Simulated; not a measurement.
Species: Br₃Si, SMILES `Br[Si](Br)Br` (charge 0, multiplicity 2).

Q: Give a relaxed geometry from B3LYP-D3(BJ)/def2-TZVP run with an electronic-structure code.

A: the end point of this relaxation (outside a Z-matrix the atoms follow the SMILES, hydrogens last).
Z-matrix (Å, degrees):
```
Si
Br 1 2.2351
Br 1 2.2351 2 109.89
Br 1 2.2351 2 109.89 3 -121.04
```
